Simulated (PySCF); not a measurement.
Gas-phase reaction: SiH4 + 2 NH → H2SiNH + NH3

Computed with PySCF (xtb for GFN2) and rigid-rotor harmonic-oscillator thermochemistry at 1 bar. † marks an energy on the PBE0/def2-TZVP geometry and frequencies; other levels use their own. 6-31G* has spherical d functions here. Open shells (unrestricted): NH (multiplicity 3); the rest are closed-shell singlets. GFN2 has no spin-polarisation term. H2SiNH: computed as isolated molecules; such fragments, hydroxides, amides, oligomers or adducts are transient or little studied in the gas. The harmonic model lacks anharmonicity and excited electronic states, which grow with temperature; levels with a mode under 35 cm⁻¹ are left out.

ΔH° and ΔS° at 298 K: GFN2-xTB -1085 kJ, -127 J/K; HF/6-31G* -198 kJ, -129 J/K; M06-2X/def2-TZVP† -613 kJ, -129 J/K; PBE0/def2-TZVP -597 kJ, -129 J/K; r2SCAN/def2-TZVP† -593 kJ, -129 J/K; LDA/def2-TZVP† -790 kJ, -129 J/K.

Question: With the heat capacities included, give log10 K (1 bar) at 500, 1000, 1200, 1600, 2500 K from GFN2-xTB, HF/6-31G*, M06-2X/def2-TZVP†, PBE0/def2-TZVP, r2SCAN/def2-TZVP†, LDA/def2-TZVP†.

Answer: 
| T (K) | GFN2-xTB | HF/6-31G* | M06-2X/def2-TZVP† | PBE0/def2-TZVP | r2SCAN/def2-TZVP† | LDA/def2-TZVP† |
|---|---|---|---|---|---|---|
| 500 | 106.6 | 13.8 | 57.2 | 55.5 | 55.1 | 75.7 |
| 1000 | 49.7 | 3.3 | 25.0 | 24.2 | 24.0 | 34.3 |
| 1200 | 40.2 | 1.5 | 19.6 | 18.9 | 18.7 | 27.3 |
| 1600 | 28.3 | -0.8 | 12.9 | 12.3 | 12.2 | 18.7 |
| 2500 | 15.4 | -3.2 | 5.6 | 5.2 | 5.2 | 9.3 |
